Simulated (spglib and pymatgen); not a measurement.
# PmS₂ structure problem

An unreduced description of a crystal follows.

```cif
data_Pm4S8
_chemical_formula_sum 'Pm4 S8'
_space_group_name_H-M_alt 'P 1'
_space_group_IT_number 1
_cell_length_a 8.96529
_cell_length_b 4.01685
_cell_length_c 9.01327
_cell_angle_alpha 116.466
_cell_angle_beta 101.607
_cell_angle_gamma 63.382
loop_
_space_group_symop_operation_xyz
  'x, y, z'
loop_
_atom_site_label
_atom_site_type_symbol
_atom_site_fract_x
_atom_site_fract_y
_atom_site_fract_z
_atom_site_occupancy
Pm1 Pm 0.49915 0.22557 0.21921 1
Pm2 Pm 0.99915 0.80407 0.21921 1
Pm3 Pm 0.25783 0.51831 0.77063 1
Pm4 Pm 0.75783 0.09681 0.77063 1
S1 S 0.25413 0.90669 0.12747 1
S2 S 0.02087 0.61067 0.49198 1
S3 S 0.52087 0.92107 0.49198 1
S4 S 0.73611 0.40131 0.49786 1
S5 S 0.75413 0.42951 0.12747 1
S6 S 0.23611 0.71171 0.49786 1
S7 S 0.50285 0.89287 0.86237 1
S8 S 0.00285 0.41569 0.86237 1
```

What is the symmetry of this crystal? Give space group, standard cell and sites.

Monoclinic, point group 2/m, Pearson symbol mP12; the primitive cell holds 12 atoms. Sites, in one of the equivalent choices of origin:

Space group P2₁/c (No. 14); a = 8.0687 Å, b = 4.0168 Å, c = 8.0151 Å, α = γ = 90.00°, β = 90.11°

```tsv
atom	site	symmetry	x	y	z
Pm	4e	1	0.2757	0.2107	0.1293
S	4e	1	0.0029	0.6552	0.1076
S	4e	1	0.6325	0.2386	0.1256
```

Structure: Materials Project mp-1232276, relaxed with DFT. By spglib and pymatgen, symprec 0.01 Å.
